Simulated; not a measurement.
Dissociation curve of CH, doublet.

- CASSCF(5,5)/cc-pVTZ

The active space was taken from AVAS on the full valence shells. The lowest solution found at each distance is kept, so the active orbitals can change their character along the curve. Natural occupation numbers of the active orbitals:

```json
[
 {"R / Å": "0.90", "occupations": "1.99 1.92 1.00 0.07 0.01"},
 {"R / Å": "0.94", "occupations": "1.99 1.92 1.00 0.07 0.01"},
 {"R / Å": "1.02", "occupations": "1.98 1.93 1.00 0.07 0.02"},
 {"R / Å": "1.04", "occupations": "1.98 1.93 1.00 0.07 0.02"},
 {"R / Å": "1.09", "occupations": "1.98 1.93 1.00 0.07 0.02"},
 {"R / Å": "1.13", "occupations": "1.98 1.93 1.00 0.07 0.02"},
 {"R / Å": "1.16", "occupations": "1.98 1.93 1.00 0.07 0.03"},
 {"R / Å": "1.20", "occupations": "1.97 1.93 1.00 0.07 0.03"},
 {"R / Å": "1.23", "occupations": "1.97 1.93 1.00 0.07 0.03"},
 {"R / Å": "1.30", "occupations": "1.97 1.93 1.00 0.07 0.04"},
 {"R / Å": "1.37", "occupations": "1.96 1.92 1.00 0.06 0.05"},
 {"R / Å": "1.54", "occupations": "1.95 1.90 1.00 0.09 0.06"},
 {"R / Å": "1.71", "occupations": "1.95 1.85 1.00 0.14 0.06"},
 {"R / Å": "1.86", "occupations": "1.95 1.80 1.00 0.20 0.06"},
 {"R / Å": "1.99", "occupations": "1.95 1.73 1.00 0.26 0.05"},
 {"R / Å": "2.23", "occupations": "1.95 1.59 1.00 0.41 0.05"},
 {"R / Å": "2.49", "occupations": "1.95 1.42 1.00 0.57 0.05"},
 {"R / Å": "2.80", "occupations": "1.95 1.27 1.00 0.73 0.05"},
 {"R / Å": "3.09", "occupations": "1.95 1.18 1.00 0.82 0.05"},
 {"R / Å": "3.42", "occupations": "1.95 1.11 1.00 0.89 0.05"},
 {"R / Å": "3.93", "occupations": "1.95 1.05 1.00 0.95 0.05"},
 {"R / Å": "4.59", "occupations": "1.95 1.00 1.00 1.00 0.05"}
]
```
